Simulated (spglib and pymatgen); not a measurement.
```cif
data_H40Na8O20S4
_chemical_formula_sum 'Na8 H40 S4 O20'
_space_group_name_H-M_alt 'Cmcm'
_space_group_IT_number 63
_space_group_name_Hall '-C 2c 2'
_cell_length_a 6.48396
_cell_length_b 12.63549
_cell_length_c 8.70983
_cell_angle_alpha 90.000
_cell_angle_beta 90.000
_cell_angle_gamma 90.000
loop_
_space_group_symop_operation_xyz
  'x, y, z'
  '-x, -y, -z'
  '-x, -y, z+1/2'
  'x, y, -z+1/2'
  'x, -y, -z'
  '-x, y, z'
  '-x, y, -z+1/2'
  'x, -y, z+1/2'
  'x+1/2, y+1/2, z'
  '-x+1/2, -y+1/2, -z'
  '-x+1/2, -y+1/2, z+1/2'
  'x+1/2, y+1/2, -z+1/2'
  'x+1/2, -y+1/2, -z'
  '-x+1/2, y+1/2, z'
  '-x+1/2, y+1/2, -z+1/2'
  'x+1/2, -y+1/2, z+1/2'
loop_
_atom_site_label
_atom_site_type_symbol
_atom_site_symmetry_multiplicity
_atom_site_Wyckoff_symbol
_atom_site_fract_x
_atom_site_fract_y
_atom_site_fract_z
_atom_site_occupancy
Na1 Na 4 a 0.00000 0.00000 0.00000 1
Na2 Na 4 c 0.00000 0.45670 0.25000 1
H1 H 16 h 0.31070 0.31600 0.12080 1
H2 H 16 h 0.33000 0.14900 0.02100 1
H3 H 8 g 0.12300 0.13810 0.25000 1
S1 S 4 c 0.00000 0.68990 0.25000 1
O1 O 16 h 0.23860 0.37750 0.07360 1
O2 O 4 c 0.00000 0.09200 0.25000 1
```

### Question
List the strongest reflections for Fe Kα radiation (λ = 1.93735 Å).

### Answer
Simulated powder pattern, Fe Kα, λ = 1.93735 Å (kinematic, ideal powder, no thermal factors, no anomalous dispersion; the 30 strongest lines at most, above 1 %, up to 2θ = 90°):

```
2θ (°)  I/Imax (%)    hkl
------  ----------  -----
17.64           18  (020)
23.24           21  (111)
31.35          9.9  (022)
31.83           31  (130)
32.37           66  (112)
34.43          100  (131)
35.72           23  (040)
38.08           23  (041)
39.25           12  (220)
41.44           71  (221)
43.09           88  (023)
43.74           80  (202)
50.45           16  (151)
50.70           52  (240)
51.18           23  (133)
52.51           20  (241)
52.83           18  (004)
55.77           55  (152)
56.51           13  (223)
57.70           30  (242)
60.82           22  (312)
62.11           10  (331)
64.81           36  (204)
65.75           10  (243)
73.39           20  (400)
74.35           11  (333)
78.14           14  (352)
81.03           11  (225)
81.44           16  (082)
89.08           12  (423)
```

The structure is the DFT-relaxed one (GGA, GGA+U or r2SCAN) of Materials Project entry mp-24029. Worked out with spglib and pymatgen to 0.01 Å.
